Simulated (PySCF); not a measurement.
Gas-phase reaction: 6 BClF + F₂ ⇌ 4 BF₂ + 2 BCl₃

Method: PySCF energies (xtb for GFN2) plus ideal-gas RRHO corrections (1 bar). 'Table' is the NASA 1993 thermochemical table (part measured, part estimated). After a fit of one offset per element over all species, the range-separated, M06-2X, PBE0/def2-QZVP and CCSD(T)/def2-TZVPP enthalpies, where run, lie to one side of the table for BClF (+50 kJ/mol), BF₂ (+92 kJ/mol): a fault of the table's entry, another state or a shared error of the levels is possible; this was not checked at source. † marks an energy on the PBE0/def2-TZVP geometry and frequencies; other levels use their own. MP2 and CCSD(T) freeze the core. Open shells (unrestricted): BClF (multiplicity 2), BF₂ (multiplicity 2); the rest are closed-shell singlets. GFN2 has no spin-polarisation term. B3LYP is the form with VWN-RPA correlation. MP2 isn't extrapolated to the basis-set limit; its ΔH°(298 K) is -1284.3 kJ in def2-SVP and -1288.2 kJ in def2-TZVPP. CCSD(T) isn't extrapolated to the basis-set limit; its ΔH°(298 K) is -1229.7 kJ in def2-SVP and -1229.0 kJ in def2-TZVPP. The harmonic model lacks anharmonicity and excited electronic states, which grow with temperature; levels with a mode under 35 cm⁻¹ are left out. The table's entry may be an old estimate for BClF, BF₂ (not checked at source).

| level | ΔH°(298 K), kJ | minus table | ΔG°(2500 K), kJ |
|---|---|---|---|
| table | -1283.0 | - | -752.5 |
| B3LYP/def2-TZVP† | -1192.4 | 90.6 | -649.8 |
| BLYP/def2-TZVP† | -1147.4 | 135.6 | -604.7 |
| CCSD(T)/def2-SVP† | -1229.7 | 53.3 | -687.1 |
| GFN2-xTB | -1024.9 | 258.1 | -510.1 |
| MP2/def2-SVP† | -1284.3 | -1.3 | -741.7 |
| MP2/def2-TZVPP† | -1288.2 | -5.2 | -745.6 |
| PBE/def2-TZVP† | -1165.9 | 117.1 | -623.3 |
| r2SCAN/def2-TZVP† | -1188.6 | 94.4 | -646.0 |
| ωB97M-V/def2-TZVP† | -1246.9 | 36.1 | -704.3 |
| ωB97X-V/def2-TZVP† | -1227.6 | 55.4 | -684.9 |
